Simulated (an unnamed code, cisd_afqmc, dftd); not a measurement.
Reaction: C3H6O (propan-2-one, SMILES CC(C)=O) → C2H3O (SMILES [C](=O)C, doublet) + CH3 (SMILES [CH3], doublet) (the C-C bond breaks)
Each species at its own B3LYP-D3(BJ)/def2-TZVP minimum (unnamed code).

Property: bond dissociation energy (electronic), in kJ/mol. UHF or UKS for unpaired electrons; spin-orbit terms are left out. Cores are frozen in correlated methods. Rows without X2C or -DK are non-relativistic. AFQMC is phaseless with a CISD trial state; ± is one standard error, without the phaseless bias. Outlying blocks are dropped, and bars are widened where a walk drifts. Over all cases where full CI ran beside it in this data, AFQMC minus full CI had a median of +0.1 mEh and passed +0.4 mEh in a tenth of the cases. CBS(X,Y): correlation extrapolated as X^-3, Hartree-Fock from the larger set. A bracket is a step between two methods taken in the basis named. The functionals are non-relativistic, so their misses hold any scalar relativity. Double hybrids freeze cores in their MP2 part. '+ core + X2C': CCSD(T) terms for core correlation (cc-pwCVTZ) and scalar relativity (cc-pVTZ-DK).

| level | program | bond dissociation energy (kJ/mol) | difference against the last row |
|---|---|---|---|
| r2SCAN-D4/def2-TZVPD | unnamed code + dftd4 | 347.3 | -27.6 |
| r2SCAN/def2-TZVPD | unnamed code | 345.6 | -29.3 |
| B3LYP-D3(BJ)/def2-TZVPD | unnamed code + dftd3 | 354.9 | -20.0 |
| B3LYP-D4/def2-TZVPD | unnamed code + dftd4 | 354.3 | -20.6 |
| PBE0-D3(BJ)/def2-TZVPD | unnamed code + dftd3 | 368.6 | -6.3 |
| PBE0-D4/def2-TZVPD | unnamed code + dftd4 | 368.5 | -6.4 |
| CAM-B3LYP-D4/def2-TZVPD | unnamed code + dftd4 | 361.4 | -13.5 |
| B2GP-PLYP/def2-TZVPD | unnamed code | 359.9 | -15.0 |
| MP2/CBS(cc-pVTZ,cc-pVQZ) | unnamed code | 390.9 | 16.0 |
| CCSD/cc-pVTZ | unnamed code | 359.5 | -15.4 |
| CCSD(T)/CBS(cc-pVTZ,cc-pVQZ) | unnamed code | 374.7 | -0.2 |
| CCSDT(Q)/cc-pVDZ | unnamed code | 356.9 | -18.0 |
| AFQMC/CISD/cc-pVTZ | cisd_afqmc | 364.1 ± 1.6 | -10.8 |
| CCSD(T)/CBS(cc-pVTZ,cc-pVQZ) + [AFQMC/CISD - CCSD(T)]/cc-pVTZ + core + X2C | unnamed code + cisd_afqmc | 373.2 ± 1.6 | -1.7 |
| CCSD(T)/CBS(cc-pVTZ,cc-pVQZ) + [CCSDT(Q) - CCSD(T)]/cc-pVDZ + core + X2C | unnamed code | 374.9 | 0.0 |
